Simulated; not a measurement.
The density of states at the Fermi level in a series of structures.

Cell A: Al (fcc, Fm-3m), 1 atom in the cell, k-point mesh 26×26×26 on the run's own vectors.
Space group Fm-3m (No. 225); a = b = c = 4.041 Å, α = β = γ = 90.00°

| atom | site | symmetry | x | y | z |
|---|---|---|---|---|---|
| Al | 4a | m-3m | 0.0000 | 0.0000 | 0.0000 |
(The calculation used a cell of 1 atom; values per cell refer to that cell.)

Cell B: Al12W (Im-3), 13 atoms in the cell; spin state with PBE: run without spin, k-point mesh 10×10×10 on the run's own vectors.
Al12W has the cubic space group Im-3 (No. 204), Pearson symbol cI26. Cell: a = 7.5909 Å, b = 7.5909 Å, c = 7.5909 Å, α = 90.00°, β = 90.00°, γ = 90.00°. Al on 24g sees 1 W at 2.736 Å and 10 Al at 2.788–2.910 Å. W on 2a sees 12 Al at 2.736 Å. (Neighbours: up to the widest gap in distance over summed covalent radii, below 1.35, at either atom.)
(The calculation used a cell of 13 atoms; values per cell refer to that cell.)

Plane-wave PAW calculations with the program, its PAW set soft_1, cutoff 500 eV. The structures are at rest with PBE; other levels are single points on them. Neutral cells; Fermi-Dirac smearing of at most 0.10 eV in the solids, energies taken to zero width. The lattices are those relaxed with PBE, so at other levels the solids can be strained. The structures are the rest points that the relaxations reached, not proven lowest. Spin-orbit coupling is left out. A dispersion term ran beside these levels; it doesn't touch the electrons. Both spins, broadened by a Gaussian of 0.2 eV on the run's mesh.

Task: Predict the density of states at the Fermi level (states/eV per atom) of each cell with r2SCAN.

Result: 
```tsv
system	r2SCAN
A	0.35
B	0.31
```

With r2SCAN the value differs by no more than 0.04 states/eV per atom between the cells.
